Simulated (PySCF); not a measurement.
The numbers are results of B3LYP-D3(BJ)/def2-TZVP // PBE0-D4/def2-SVP in PySCF 2.14.0, not measurements. All species are isolated molecules in the gas phase. One relaxed conformer stands for a flexible species; it need not be the lowest. B3LYP has the VWN-RPA correlation part, as in Gaussian. Delta-SCF ions had no search for a lower state. Excitations are Tamm–Dancoff values on a coarser integration grid. The basis has no diffuse functions, so Rydberg states are missing or too high.

Reference species (SMILES): `C1=NC(CC=C1)=O` (neutral, multiplicity 1).

The vertical ionisation energy (Delta-SCF) is 9.25 eV, the HOMO–LUMO gap is 4.37 eV and the brightest of the four lowest singlets (TDA) is 4.93 eV.

Changed species: `Oc1ncccc1` (H–O–C–N torsion 0°).

Problem. Give the shifts of the vertical ionisation energy (Delta-SCF), HOMO–LUMO gap and brightest of the four lowest singlets (TDA).

Solution. the vertical ionisation energy (Delta-SCF) decreases by 0.37 eV, to 8.88 eV; the HOMO–LUMO gap increases by 1.33 eV, to 5.70 eV; the brightest of the four lowest singlets (TDA) rises by 0.28 eV, to 5.21 eV.
